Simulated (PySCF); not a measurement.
Level of theory: PySCF with PBE0-D3(BJ)/def2-TZVP. Isolated molecules, 0 K electronic values unless said otherwise. 

Reference species (SMILES): `[SiH2]=C` (neutral, multiplicity 1).

The dipole moment is 0.75 D.

Changed species: `[SiH](Br)=C` (whole molecule; the reference has whole molecule).

### Question
What does the change do to the dipole moment?

### Answer
the dipole moment stays essentially unchanged.
